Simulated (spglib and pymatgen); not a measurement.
YFe2: tetragonal, a = 11.4901 Å, b = 11.4901 Å, c = 7.3069 Å, α = 90.00°, β = 90.00°, γ = 90.00°.

Task: Compute d for (123) and (100) and their interplanar angle.

Result: d(123) = 2.201 Å, d(100) = 11.490 Å, angle between normals 79.0°; both lie in the zone [0 3 -2].

Task: Give the spacings of the planes (2 -1 1) and (212) and the angle between them.

Result: d(2 -1 1) = 4.203 Å, d(212) = 2.978 Å, angle between normals 41.1°; both lie in the zone [-3 -2 4].

Task: Give the spacings of the planes (1 1 -1) and (120) and the angle between them.

Result: d(1 1 -1) = 5.433 Å, d(120) = 5.139 Å, angle between normals 50.6°; both lie in the zone [2 -1 1].

Coordinates from mp-1178773 of the Materials Project (computed, not measured). By spglib and pymatgen, symprec 0.01 Å.
